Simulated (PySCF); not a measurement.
BHN, SMILES [B]=N (connectivity only; charge and spin as stated), charge +1, multiplicity 1. Geometry: ωB97X-D3(BJ)/def2-TZVPD. The spin state was assumed, not searched. The isomer is the one that the SMILES or the coordinates give; other isomers of the formula were not compared.

TDDFT-M06-2X/def2-TZVPD (PySCF) puts the lowest singlet excitations at 0.28, 0.28, 6.68, 7.45, 7.61, 7.61 eV and the lowest triplet (TDA) at 5.88 eV.

Task: What are the lowest singlet roots from EOM-CCSD/aug-cc-pVDZ run with PySCF 2.14.0? (The exact figures need the calculation; the answer reports its results.)

Result: 0.42, 0.42, 7.64, 7.92, 8.05, 8.05 eV; triplets -0.04, -0.04, 5.89 eV. S1 differs by 0.15 eV (second minus first; roots are paired by order, and the bases may differ).
